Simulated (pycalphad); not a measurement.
**Effect of Al content in Cr-Al**

Computed with pycalphad from the COST 507 light-alloy database (1999), at 1 atm. The database dates from 1999; later assessments differ in places, in temperatures and in the compounds included. Amounts are mole fractions of atoms. Kinetics are ignored, which matters at the lower temperatures.

```tsv
alloy	liquidus (K)	first solid	solidus (K)	phases at 775 K
Cr-0.84Al (at.%)	2181	bcc	2181	bcc 1.00
Cr-1.69Al (at.%)	2181	bcc	2181	bcc 1.00
Cr-3.37Al (at.%)	2181	bcc	2181	bcc 1.00
Cr-5.05Al (at.%)	2179	bcc	2178	bcc 1.00
Cr-6.74Al (at.%)	2175	bcc	2172	bcc 1.00
```
